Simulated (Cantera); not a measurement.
Cantera with NASA thermochemical tables; ideal gases at 1 bar, condensed phases pure. Values are per mole of reaction as written; species without (g) are pure solids or liquids, kept so even where they would boil at 1 bar.

Task: Between 300 and 973 K, where is each reaction favourable under standard conditions?
- 3 LiF(g) + NH₃(g) → 3 F(g) + Li₃N + 3 H(g)
- 2 Li(g) + 2 HF(g) → 2 LiF(g) + H₂(g)

Result: 
- 3 LiF(g) + NH₃(g) → 3 F(g) + Li₃N + 3 H(g): ΔG° is 1769 kJ at 300 K and 1670 kJ at 973 K; it stays positive (K < 1). ΔH° is 1854 kJ and ΔS° 189 J/K at 973 K.
- 2 Li(g) + 2 HF(g) → 2 LiF(g) + H₂(g): ΔG° is -427 kJ at 300 K and -362 kJ at 973 K; it stays negative (K > 1). ΔH° is -456 kJ and ΔS° -96 J/K at 973 K.
